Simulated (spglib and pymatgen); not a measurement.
Sr₃Pt₂: a form to analyse

This cell was written in a non-standard basis with a shifted origin.

```yaml
crystal:
  lattice:
    - [-9.36798, 0.00000, 0.00000]
    - [-9.36798, -5.40861, 5.91167]
    - [-4.68399, 8.11291, 0.00000]
  atoms:
    - { symbol: Pt, position: [0.48237, 0.64536, 0.87410] }
    - { symbol: Pt, position: [0.97877, 0.25658, 0.21985] }
    - { symbol: Pt, position: [0.79087, 0.25658, 0.78084] }
    - { symbol: Pt, position: [0.29447, 0.64536, 0.43509] }
    - { symbol: Pt, position: [0.41778, 0.25658, 0.59294] }
    - { symbol: Pt, position: [0.85546, 0.64536, 0.06200] }
    - { symbol: Sr, position: [0.74580, 0.73194, 0.78164] }
    - { symbol: Sr, position: [0.13662, 0.95097, 0.32747] }
    - { symbol: Sr, position: [0.24439, 0.17000, 0.39082] }
    - { symbol: Sr, position: [0.52744, 0.17000, 0.87330] }
    - { symbol: Sr, position: [0.94508, 0.34463, 0.92324] }
    - { symbol: Sr, position: [0.02885, 0.73194, 0.26412] }
    - { symbol: Sr, position: [0.32817, 0.55731, 0.73170] }
    - { symbol: Sr, position: [0.76191, 0.17000, 0.15635] }
    - { symbol: Sr, position: [0.51133, 0.73194, 0.49859] }
```

Problem. Reduce this cell to its standard setting and name the space group.

Solution. Trigonal, point group -3, Pearson symbol hR15; the primitive cell holds 15 atoms. Sites, in one of the equivalent choices of origin:

Space group R-3, hexagonal axes (No. 148); a = b = 9.3680 Å, c = 17.7350 Å, α = β = 90.00°, γ = 120.00°

```tsv
atom	site	symmetry	x	y	z
Sr	3a	-3.	0.0000	0.0000	0.0000
Sr	6c	3.	0.0000	0.0000	0.2021
Sr	18f	1	0.0665	0.4160	0.2603
Pt	18f	1	0.3114	0.0617	0.1019
```

The structure is the DFT-relaxed one (GGA, GGA+U or r2SCAN) of Materials Project entry mp-1104074. By spglib and pymatgen, symprec 0.01 Å.
